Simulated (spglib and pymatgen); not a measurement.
Film: Li5Ga4, P-3m1 (No. 164), a = b = 4.3141 Å, c = 8.2194 Å, α = β = 90.00°, γ = 120.00°.

Substrate: Si, Fd-3m, origin choice 1 (No. 227), a = b = c = 5.4437 Å, α = β = γ = 90.00°; face (001).

Question: Find a small coincidence cell for low-index faces of Li5Ga4 on Si (001), and its misfit.

Answer: Several could match; the one computed here: lattice matching after Zur and McGill, cells up to 250 Å², about 3 % in length and 1 % in angle, strain as put on the film; geometry alone, chemistry at the interface ignored.

```csv
film face,film meshes,substrate meshes,area (Å²),side 1 (Å),side 2 (Å),angle (°),strain 1 (%),strain 2 (%)
(001),7,8,118.5,7.70,15.87,76.0,+3.0,+2.0
(100),none,–,–,–,–,–,–,–
(110),none,–,–,–,–,–,–,–
(012),5,16,237.1,10.89,21.77,90.0,-2.0,+0.9
```

Si: The structure is the DFT-relaxed one (GGA, GGA+U or r2SCAN) of Materials Project entry mp-149.

Coordinates from mp-1205930 of the Materials Project (computed, not measured). (spglib and pymatgen; tolerance 0.01 Å.)
